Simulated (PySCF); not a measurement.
Gas-phase reaction: H₂BNH₂ + 2 N + NO = BO + 4 NH

Computed with PySCF and rigid-rotor harmonic-oscillator thermochemistry at 1 bar. † marks an energy on the PBE0/def2-TZVP geometry and frequencies; other levels use their own. MP2 and CCSD(T) freeze the core. 6-31G* has spherical d functions here. Open shells (unrestricted): N (multiplicity 4), NO (multiplicity 2, electronic degeneracy 4), BO (multiplicity 2), NH (multiplicity 3); the rest are closed-shell singlets. Spin-orbit splitting is ignored; it lowers the true energy and changes the entropy of NO. B3LYP is the form with VWN-RPA correlation. H₂BNH₂: computed as isolated molecules; such fragments, hydroxides, amides, oligomers or adducts are transient or little studied in the gas. MP2 isn't extrapolated to the basis-set limit; its ΔH°(298 K) is 531.9 kJ in def2-SVP and 525.6 kJ in def2-TZVPP. CCSD(T) isn't extrapolated to the basis-set limit; its ΔH°(298 K) is 507.2 kJ in def2-SVP and 493.3 kJ in def2-TZVPP. The harmonic model lacks anharmonicity and excited electronic states, which grow with temperature; levels with a mode under 35 cm⁻¹ are left out.

```csv
level,"ΔE electronic, kJ","ΔH°(298 K), kJ","ΔS°(298 K), J/K","ΔG°(1600 K), kJ"
B3LYP/6-31G*,516,478,182,179
BLYP/def2-TZVP†,480,444,182,145
CCSD(T)/def2-SVP†,544,507,182,209
HF/6-31G*,397,358,182,58
MP2/def2-SVP†,568,532,182,233
PBE/def2-TZVP†,511,474,182,176
PBE0/def2-QZVP†,497,461,182,162
PBE0/def2-SVP†,529,492,182,194
r2SCAN/def2-TZVP†,494,457,182,159
LDA/def2-TZVP†,638,601,182,303
```
ΔH° is lowest at HF/6-31G* and highest at LDA/def2-TZVP†. No reference value is set beside these.
